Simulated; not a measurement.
A run for the program: R-B3LYP/def2-TZVPPD on C2H6O (SMILES CCO) with ghost functions, monomers drawn apart or pushed together. Files ending in .json are basis or fitting sets from the Basis Set Exchange.

Input for the program:
```yaml
crystal:
  periodic: [false, false, false]
  atoms:
    - {symbol: C, position_ang: [1.16341252, -0.78176332, 3.92324784]}
    - {symbol: C, position_ang: [-0.05925308, 0.11075777, 4.03675857]}
    - {symbol: O, position_ang: [-1.04430377, -0.17506037, 3.04395844]}
    - {symbol: H, position_ang: [1.90744876, -0.51268855, 4.67650461]}
    - {symbol: H, position_ang: [1.61791820, -0.68346725, 2.93669049]}
    - {symbol: H, position_ang: [0.89852625, -1.83145803, 4.07898543]}
    - {symbol: H, position_ang: [-0.49794704, 0.03701373, 5.03917459]}
    - {symbol: H, position_ang: [0.21507636, 1.15342491, 3.87337866]}
    - {symbol: H, position_ang: [-1.29190452, -1.10335149, 3.11551589]}
basis:
  gaussian:
    orbitals: def2-TZVPPD.json
    ghost_atoms:
      - {symbol: As, position_ang: [0.21781552, 1.00263645, 0.73244503]}
      - {symbol: H, position_ang: [-1.21417631, 1.50065066, 0.84778245]}
      - {symbol: H, position_ang: [-0.22434530, -0.38067187, 0.27610910]}
      - {symbol: H, position_ang: [0.34657459, 1.50289454, -0.70787955]}
hamiltonian:
  xc: {name: B3LYP}
scf: {lower_state_search: off}
```

The log:

```
WARN dft: RAYON_NUM_THREADS=1 ignored (pool sized by the plan → 1); use --threads N
Functional definition: B3LYP
these checks for a lower state are left out or cut short: stability, starts, cluster_reference, orbital_swaps, neighbouring_geometries, increment
integrals: 0.30 GiB planned
1441 factors; their error is unknown
mean field: 1.55 GiB planned
mean field evaluation 1: about -4212.3992 eV, gradient 6.4e1 eV
mean field evaluation 2: about -4202.9717 eV, gradient 9.3e1 eV
mean field evaluation 4: about -4220.8494 eV, gradient 5.4e0 eV
mean field evaluation 8: about -4220.9046 eV, gradient 6.0e-2 eV
mean field evaluation 16: about -4220.8843 eV, gradient 2.1e-5 eV
mean field -4220.88434528 eV, -155.1146386707 hartree, gradient 3.7e-6 eV, S^2 0.000000; 0 other end points of the search recorded, 0 dependent functions left out
reference -4220.88460821 eV, -155.1146483332 hartree; 13, 13 occupied and 308, 308 virtual orbitals, 1441 factors
Total energy: -4220.88460821 eV, -155.1146483332 hartree
Checks for a lower state left out: stability, starts, cluster_reference, orbital_swaps, neighbouring_geometries, increment
```

The run converged.

Cost: about 4 core-seconds (a rough figure).
